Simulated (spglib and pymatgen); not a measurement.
# Er(ZnP)3 in P6₃/mmc

Space group P6₃/mmc (No. 194); a = b = 3.9550 Å, c = 19.7093 Å, α = β = 90.00°, γ = 120.00°

| atom | site | symmetry | x | y | z |
|---|---|---|---|---|---|
| Er | 2a | -3m. | 0.0000 | 0.0000 | 0.0000 |
| Zn | 2d | -6m2 | 0.6667 | 0.3333 | 0.2500 |
| Zn | 4f | 3m. | 0.3333 | 0.6667 | 0.1283 |
| P | 4f | 3m. | 0.6667 | 0.3333 | 0.0833 |
| P | 2c | -6m2 | 0.3333 | 0.6667 | 0.2500 |

The cell is strained by -3 % along [010]; perpendicular directions and fractional coordinates are kept.

**Question.** Which space group has the crystal after this change?

**Answer.** Orthorhombic, point group mmm (order 8, from 24), Pearson symbol oS28. (No energy is implied.) Sites in one of the equivalent settings:

Space group Cmcm (No. 63); a = 3.8364 Å, b = 6.8503 Å, c = 19.7093 Å, α = β = γ = 90.00°

```
atom  site  symmetry       x       y       z
----  ----  --------  ------  ------  ------
Er      4a     2/m..  0.0000  0.0000  0.0000
Zn      4c       m2m  0.0000  0.3333  0.2500
Zn      8f       m..  0.0000  0.6667  0.1283
P       8f       m..  0.0000  0.3333  0.0833
P       4c       m2m  0.0000  0.6667  0.2500
```

Structure: Materials Project mp-1212805, relaxed with DFT. Analysis: spglib and pymatgen, 0.01 Å.
